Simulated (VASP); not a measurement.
# TlBi2: input slips in a relaxation and what they do

Some relaxations of TlBi2 get a fault in the input on purpose. Which of them show, and how? The starting structure is a computed structure from the Materials Project. The first relaxation on each setting starts from this cell expanded by 3 % in volume.

Method: Kohn-Sham DFT with plane waves and PAW; PBEsol, in VASP 6.6.1.

### 1. Set-up

Symmetry: P6/mmm, No. 191, hexagonal system. Conventional cell: a = 5.709 Å, b = 5.709 Å, c = 3.394 Å, α = 90.00°, β = 90.00°, γ = 120.00°. Nearest to Bi lie 5 Bi at 3.30 to 3.39 Å and 6 Tl at 3.71 Å. Tl has 2 Tl at 3.39 Å and 12 Bi at 3.71 Å nearest. Farther neighbours are not listed.

Structure file:

```
Bi Tl
1.0
     5.70866    0.00000    0.00000
    -2.85433    4.94385    0.00000
     0.00000    0.00000    3.39376
Bi Tl
2 1
Direct
  0.33333 0.66667 0.50000
  0.66667 0.33333 0.50000
  0.00000 0.00000 0.00000
```

### 2. Reference relaxation

This run starts from the cell of an earlier relaxation, which isn't shown; the restart sets up the plane waves anew.

INCAR reads:

```
SYSTEM = TlBi2
PREC = Accurate
ENCUT = 450
EDIFF = 1E-06
NELM = 100
ISMEAR = 1
SIGMA = 0.15
LREAL = .FALSE.
ALGO = Normal
GGA = PS
NBANDS = 27
LORBIT = 11
LWAVE = .FALSE.
LCHARG = .FALSE.
KPAR = 2
IBRION = 2
NSW = 50
ISIF = 3
EDIFFG = -0.004
```

POSCAR reads:

```
TlBi2
1.0
    5.5999485009      0.0000000000      0.0000000000
   -2.7999742505      4.8496976617      0.0000000000
    0.0000000000      0.0000000000      3.3709966299
Bi Tl
2 1
Direct
    0.3333333333      0.6666666667      0.5000000000
    0.6666666667      0.3333333333      0.5000000000
    0.0000000000      0.0000000000      0.0000000000
```

KPOINTS reads:

```
Automatic mesh
0
Gamma
8 8 10
0 0 0
```

The projector-augmented-wave data sets are Bi_d and Tl_d (PBE family, release 64).

Launch:

```bash
mpirun -np 2 vasp_std
```

The program printed:

```text
[banner, memory and clock lines left out]
running    2 mpi-ranks, on    1 nodes
 distrk:  each k-point on    1 cores,    2 groups
 distr:  one band on    1 cores,    1 groups

 POSCAR found type information on POSCAR BiTl
 POSCAR found :  2 types and       3 ions
|                                                                             |
|               ----> ADVICE to this user running VASP <----                  |
|                                                                             |
|     You enforced a specific xc type in the INCAR file but a different       |
|     [... a line on the potential file left out ...]
|     I HOPE YOU KNOW WHAT YOU ARE DOING!                                     |
|                                                                             |

 LDA part: xc-table for (Slater+PW92), standard interpolation
 POSCAR, INCAR and KPOINTS ok, starting setup
 FFT: planning ... GRIDC
 FFT: planning ... GRID_SOFT
 FFT: planning ... GRID
 WAVECAR not read
 entering main loop
       N       E                     dE             d eps       ncg     rms          rms(c)
DAV:   1     0.404196584357E+03    0.40420E+03   -0.20938E+04  3240   0.166E+03
DAV:   2     0.229802642058E+02   -0.38122E+03   -0.37486E+03  3276   0.456E+02
DAV:   3    -0.101665694257E+02   -0.33147E+02   -0.32632E+02  3852   0.150E+02
DAV:   4    -0.113171758636E+02   -0.11506E+01   -0.11469E+01  3710   0.287E+01
DAV:   5    -0.113671187159E+02   -0.49943E-01   -0.49939E-01  4304   0.572E+00    0.234E+00
DAV:   6    -0.113295045387E+02    0.37614E-01   -0.89241E-02  3657   0.265E+00    0.163E+00
DAV:   7    -0.113222025427E+02    0.73020E-02   -0.36698E-02  3599   0.177E+00    0.584E-01
DAV:   8    -0.113217422580E+02    0.46028E-03   -0.33886E-03  3531   0.456E-01    0.421E-02
DAV:   9    -0.113217478818E+02   -0.56238E-05   -0.19933E-04  4111   0.948E-02    0.175E-02
DAV:  10    -0.113217493215E+02   -0.14397E-05   -0.28994E-05  3875   0.577E-02    0.449E-03
DAV:  11    -0.113217486860E+02    0.63545E-06   -0.17662E-06  1979   0.139E-02
   1 F= -.11321749E+02 E0= -.11321418E+02  d E =-.113217E+02
 curvature:   0.00 expect dE= 0.000E+00 dE for cont linesearch  0.000E+00
 trial: gam= 0.00000 g(F)=  0.454E-46 g(S)=  0.119E-04 ort = 0.000E+00 (trialstep = 0.100E+01)
 search vector abs. value=  0.119E-04
 bond charge predicted
       N       E                     dE             d eps       ncg     rms          rms(c)
DAV:   1    -0.113220533208E+02   -0.30400E-03   -0.76978E-03  3519   0.106E+00    0.911E-02
DAV:   2    -0.113218048193E+02    0.24850E-03   -0.51000E-04  3467   0.266E-01    0.350E-02
DAV:   3    -0.113217612370E+02    0.43582E-04   -0.18108E-04  3598   0.154E-01    0.144E-02
DAV:   4    -0.113217594464E+02    0.17906E-05   -0.10281E-05  2949   0.193E-02    0.212E-03
DAV:   5    -0.113217593158E+02    0.13057E-06   -0.27873E-06  2305   0.175E-02
   2 F= -.11321759E+02 E0= -.11321426E+02  d E =-.106298E-04
 trial-energy change:   -0.000011  1 .order   -0.000007   -0.000012   -0.000002
 step:   1.1454(harm=  1.1454)  dis= 0.00000  next Energy=   -11.321756 (dE=-0.684E-05)
 reached required accuracy - stopping structural energy minimisation
```

It took 24 s on 2 MPI ranks of Intel Xeon 6975P-C (Granite Rapids), shared host; peak memory 0.5 GiB; 45 s of CPU time.

The logs omit lines about the potential files and the build; timing stands in the text.

OUTCAR, selected parts (step 2):

```text
ion  position               nearest neighbor table
   1  0.333  0.667  0.500-   2 3.23   2 3.23   2 3.23   3 3.65   3 3.65   3 3.65   3 3.65   3 3.65
                             3 3.65
   2  0.667  0.333  0.500-   1 3.23   1 3.23   1 3.23   3 3.65   3 3.65   3 3.65   3 3.65   3 3.65
                             3 3.65
   3  0.000  0.000  0.000-   1 3.65   2 3.65   1 3.65   2 3.65   2 3.65   2 3.65   1 3.65   1 3.65
                             2 3.65   2 3.65   1 3.65   1 3.65

  LATTYP: Found a hexagonal cell.
 ALAT       =     5.5999485009
 C/A-ratio  =     0.6019692198

 Subroutine GETGRP returns: Found 24 space group operations
 (whereof 24 operations were pure point group operations)

The static configuration has the point symmetry D_6h.

 Found     60 irreducible k-points:

   k-points           NKPTS =     60   k-points in BZ     NKDIM =     60   number of bands    NBANDS=     27

   dimension x,y,z NGX =    40 NGY =   40 NGZ =   24
   dimension x,y,z NGXF=    80 NGYF=   80 NGZF=   48

   ENCUT  =  450.0 eV  33.07 Ry    5.75 a.u.   9.69  9.69  5.83*2*pi/ulx,y,z

   NELECT =      43.0000    total number of electrons

 k-points in reciprocal lattice and weights: Automatic mesh
   0.00000000  0.00000000  0.00000000       0.002
   0.12500000  0.00000000  0.00000000       0.009
   0.25000000  0.00000000  0.00000000       0.009
   0.37500000  0.00000000  0.00000000       0.009
   0.50000000  0.00000000  0.00000000       0.005
   0.12500000  0.12500000  0.00000000       0.009
   0.25000000  0.12500000  0.00000000       0.019
   0.37500000  0.12500000  0.00000000       0.019
   0.25000000  0.25000000  0.00000000       0.009
[...]
0.25000000  0.25000000  0.50000000       0.009
   0.37500000  0.25000000  0.50000000       0.009

 average (electrostatic) potential at core
       1-103.4695       2-103.4695       3 -82.1201

 E-fermi :   7.2730

 k-point     1 :       0.0000    0.0000    0.0000
  band No.  band energies     occupation
    ...
     18       1.2597      2.00000
     19       4.0080      2.00000
     20       4.0080      2.00000
     21       5.3013      2.00000
     22       5.3013      2.00000
     23       9.3793     -0.00000
     24      12.8306      0.00000
     25      13.7490      0.00000
     26      14.2376      0.00000
     27      14.2376      0.00000

 k-point     2 :       0.1250    0.0000    0.0000
  band No.  band energies     occupation
    ...
     18       1.0309      2.00000
     19       3.6211      2.00000
     20       3.9569      2.00000
     21       5.8796      2.00000
     22       6.1527      2.00000
     23       9.4848     -0.00000
     24      12.6595      0.00000
     25      13.0876      0.00000
     26      13.8467      0.00000
     27      13.8817      0.00000

 k-point     3 :       0.2500    0.0000    0.0000
  band No.  band energies     occupation
    ...
     17      -3.0030      2.00000
     18       0.5233      2.00000
     19       3.0969      2.00000
     20       4.4883      2.00000
     21       6.9752      2.01676
     22       7.7469     -0.00007
     23       9.7871     -0.00000
     24      11.1409      0.00000
     25      12.2278      0.00000
     26      12.8243      0.00000
    ...

  Total        0.0015731      0.0015731      0.0030588     -0.0000000      0.0000000     -0.0000000
  in kB        0.0275098      0.0275098      0.0534899     -0.0000000      0.0000000     -0.0000000
  external PRESSURE =       0.0361698 kB  Pullay stress =       0.0000000 kB

  energy-cutoff  :      450.00
  volume of cell :       91.62
      direct lattice vectors                 reciprocal lattice vectors
     5.601449054 -0.000000000  0.000000000     0.178525233  0.103071592  0.000000000
    -2.800724527  4.850997179  0.000000000     0.000000000  0.206143183  0.000000000
    -0.000000000  0.000000000  3.371738008     0.000000000  0.000000000  0.296582949

 POSITION                                       TOTAL-FORCE (eV/Angst)
 -----------------------------------------------------------------------------------
     -0.00000      3.23400      1.68587         0.000000      0.000000      0.000000
      2.80072      1.61700      1.68587        -0.000000      0.000000      0.000000
     -0.00000     -0.00000      3.37174        -0.000000      0.000000      0.000000
 -----------------------------------------------------------------------------------
    total drift:                               -0.000000      0.000000      0.000000

  FREE ENERGIE OF THE ION-ELECTRON SYSTEM (eV)
  ---------------------------------------------------
  free  energy   TOTEN  =       -11.3217593158 eV

  energy  without entropy=      -11.3207606604  energy(sigma->0) =      -11.32142643

 reached required accuracy - stopping structural energy minimisation

 total charge
# of ion       s       p       d       tot
------------------------------------------
    1        1.539   1.310   9.916  12.765
    2        1.539   1.310   9.916  12.765
    3        1.212   0.331   9.644  11.187
--------------------------------------------------
tot          4.290   2.951  29.476  36.717

[... 3 further parts left out ...]
```

CONTCAR:

```
TlBi2
   1.00000000000000
     5.6014490542747506   -0.0000000000000154    0.0000000000000000
    -2.8007245271874019    4.8509971790423050    0.0000000000000000
    -0.0000000000000000    0.0000000000000000    3.3717380077031969
  Bi              Tl
     2     1
Direct
     0.3333333332999970    0.6666666667000030    0.5000000000000000
     0.6666666667000030    0.3333333332999970    0.5000000000000000
     0.0000000000000000    0.0000000000000000    1.0000000000000000
```

This run has no spin polarisation. Its electron count is odd, so without a moment it is a metal by construction. The PAW data sets were made with PBE, which is usual practice but a small mismatch for other functionals. The run keeps the 24 symmetry operations of its start, so it cannot find a distortion of lower symmetry.

The reference relaxation ends at 30.540 Å³ an atom.

### 3. Relaxation with a k mesh far too coarse

A slip made on purpose: a k mesh far too coarse. Against step 2 the input has a 2×2×2 mesh (also changed: NELM, NCORE and KPAR).

Changes to INCAR since step 2:

```diff
@@ -4,3 +4,3 @@
 EDIFF = 1E-06
-NELM = 100
+NELM = 60
 ISMEAR = 1
@@ -14,3 +14,3 @@
 LCHARG = .FALSE.
-KPAR = 2
+NCORE = 2
 IBRION = 2
```

POSCAR reads:

```
TlBi2
1.0
    5.7651896096      0.0000000000      0.0000000000
   -2.8825948048      4.9928006596      0.0000000000
    0.0000000000      0.0000000000      3.4273593058
Bi Tl
2 1
Direct
    0.3333333333      0.6666666667      0.5000000000
    0.6666666667      0.3333333333      0.5000000000
    0.0000000000      0.0000000000      0.0000000000
```

KPOINTS reads:

```
Automatic mesh
0
Gamma
2 2 2
0 0 0
```

Launch:

```bash
mpirun -np 2 vasp_std
```

The program printed:

```text
[banner, memory and clock lines left out]
running    2 mpi-ranks, on    1 nodes
[...]
[... a notice as in an earlier step ...]

 LDA part: xc-table for (Slater+PW92), standard interpolation
 POSCAR, INCAR and KPOINTS ok, starting setup
[...]
entering main loop
       N       E                     dE             d eps       ncg     rms          rms(c)
DAV:   1     0.406948435275E+03    0.40695E+03   -0.20899E+04   216   0.161E+03
DAV:   2     0.236172561774E+02   -0.38333E+03   -0.37637E+03   219   0.449E+02
DAV:   3    -0.111836666394E+02   -0.34801E+02   -0.34093E+02   242   0.152E+02
DAV:   4    -0.124924118154E+02   -0.13087E+01   -0.12986E+01   225   0.300E+01
[...]
DAV:   9    -0.125094170179E+02    0.92911E-04   -0.11139E-03   239   0.311E-01    0.271E-02
DAV:  10    -0.125094178944E+02   -0.87649E-06   -0.27560E-05   289   0.342E-02    0.165E-02
DAV:  11    -0.125094173757E+02    0.51869E-06   -0.44452E-06   201   0.203E-02
   1 F= -.12509417E+02 E0= -.12502594E+02  d E =-.125094E+02
[... from here on, the cycles between the ionic steps are left out ...]
   2 F= -.12723104E+02 E0= -.12718070E+02  d E =-.213686E+00
   3 F= -.12985950E+02 E0= -.12981826E+02  d E =-.476532E+00
   4 F= -.12986561E+02 E0= -.12982564E+02  d E =-.477144E+00
   5 F= -.12986359E+02 E0= -.12982446E+02  d E =-.476942E+00
   6 F= -.12986428E+02 E0= -.12982401E+02  d E =-.690989E-04
   7 F= -.12986596E+02 E0= -.12982621E+02  d E =-.237342E-03
   8 F= -.12986596E+02 E0= -.12982624E+02  d E =-.237460E-03
   9 F= -.12986596E+02 E0= -.12982625E+02  d E =-.237115E-03
  10 F= -.12986614E+02 E0= -.12982669E+02  d E =-.177966E-04
 trial-energy change:   -0.000018  1 .order   -0.000019   -0.000042    0.000004
 step:   0.7716(harm=  0.7716)  dis= 0.00000  next Energy=   -12.986615 (dE=-0.194E-04)
 reached required accuracy - stopping structural energy minimisation
```

The job ended after 11 s (2 MPI ranks; peak memory 0.3 GiB).

From OUTCAR (step 3):

```text
  Total       -0.0034149     -0.0034149     -0.0013194      0.0000000      0.0000000     -0.0000000
  in kB       -0.0595986     -0.0595986     -0.0230272      0.0000000      0.0000000     -0.0000000
  external PRESSURE =      -0.0474081 kB  Pullay stress =       0.0000000 kB

 POSITION                                       TOTAL-FORCE (eV/Angst)
 -----------------------------------------------------------------------------------
     -0.00000      3.36434      1.56088         0.000000      0.000000      0.000000
      2.91361      1.68217      1.56088        -0.000000     -0.000000      0.000000
     -2.91361      5.04651      3.12176        -0.000000     -0.000000      0.000000
 -----------------------------------------------------------------------------------
    total drift:                               -0.000000     -0.000000      0.000000

  FREE ENERGIE OF THE ION-ELECTRON SYSTEM (eV)
  ---------------------------------------------------
  free  energy   TOTEN  =       -12.9866139190 eV

  energy  without entropy=      -12.9747778163  energy(sigma->0) =      -12.98266855

[... 1 part as in an earlier step ...]

[... 3 further parts left out ...]
[key lines of the parts left out:]
E-fermi :   6.5983
```

Logs of long relaxations may skip ionic steps without a mark.

With a k mesh far too coarse the cell ends at 30.601 Å³ an atom, +0.20 % from the reference, a by +4.0 % and c by -7.4 %.

### 4. Relaxation with the cell held fixed (ISIF = 2)

A slip made on purpose: the cell held fixed (ISIF = 2). Against step 2 the input has ISIF = 2 (also changed: NELM).

Changes to INCAR since step 3:

```diff
@@ -14,6 +14,6 @@
 LCHARG = .FALSE.
-NCORE = 2
+KPAR = 2
 IBRION = 2
 NSW = 50
-ISIF = 3
+ISIF = 2
 EDIFFG = -0.004
```

POSCAR is that of step 3.

KPOINTS reads:

```
Automatic mesh
0
Gamma
8 8 10
0 0 0
```

Launch:

```bash
mpirun -np 2 vasp_std
```

The program printed:

```text
[banner, memory and clock lines left out]
running    2 mpi-ranks, on    1 nodes
[...]
[... a notice as in an earlier step ...]

 LDA part: xc-table for (Slater+PW92), standard interpolation
 POSCAR, INCAR and KPOINTS ok, starting setup
[...]
entering main loop
       N       E                     dE             d eps       ncg     rms          rms(c)
DAV:   1     0.397550378979E+03    0.39755E+03   -0.20716E+04  3243   0.161E+03
DAV:   2     0.231935248545E+02   -0.37436E+03   -0.36842E+03  3281   0.447E+02
DAV:   3    -0.100691695176E+02   -0.33263E+02   -0.32705E+02  3791   0.150E+02
DAV:   4    -0.112386838541E+02   -0.11695E+01   -0.11643E+01  3646   0.288E+01
[...]
DAV:   9    -0.112481353217E+02   -0.16220E-05   -0.20803E-04  3886   0.999E-02    0.168E-02
DAV:  10    -0.112481381434E+02   -0.28216E-05   -0.33727E-05  3802   0.620E-02    0.421E-03
DAV:  11    -0.112481375542E+02    0.58912E-06   -0.23829E-06  2343   0.147E-02
   1 F= -.11248138E+02 E0= -.11247708E+02  d E =-.112481E+02
[...]
reached required accuracy - stopping structural energy minimisation
```

It took 16 s on 2 MPI ranks; peak memory 0.5 GiB; 30 s of CPU time.

From OUTCAR (step 4):

```text
  Total       -2.0769590     -2.0769590     -1.3814036      0.0000000     -0.0000000      0.0000000
  in kB      -33.7303658    -33.7303658    -22.4343613      0.0000000     -0.0000000      0.0000000
  external PRESSURE =     -29.9650310 kB  Pullay stress =       0.0000000 kB

 POSITION                                       TOTAL-FORCE (eV/Angst)
 -----------------------------------------------------------------------------------
     -0.00000      3.32853      1.71368         0.000000     -0.000000      0.000000
      2.88259      1.66427      1.71368        -0.000000      0.000000     -0.000000
      0.00000      0.00000      0.00000        -0.000000      0.000000      0.000000
 -----------------------------------------------------------------------------------
    total drift:                               -0.000000      0.000000      0.000000

  FREE ENERGIE OF THE ION-ELECTRON SYSTEM (eV)
  ---------------------------------------------------
  free  energy   TOTEN  =       -11.2481375542 eV

  energy  without entropy=      -11.2468491289  energy(sigma->0) =      -11.24770808

[... 2 parts as in an earlier step ...]

[... 2 further parts left out ...]
[key lines of the parts left out:]
E-fermi :   6.4147
```

With the cell held fixed (ISIF = 2) the cell ends at 32.885 Å³ an atom, +7.68 % from the reference.

[end of part 1 of 2]

[Lines on the potential files, build, host, timing and source positions are cut from VASP's logs without a mark.]

[Logs are printed without paths, hosts, clocks, repeated set-up lines and the standing remarks that a program may print on its own settings, such as how far it seeks lower states.]

[Hosts, paths, dates, database ids (printed as entryN), source tags and the programs' standing remarks are cut or masked in the printed files.]
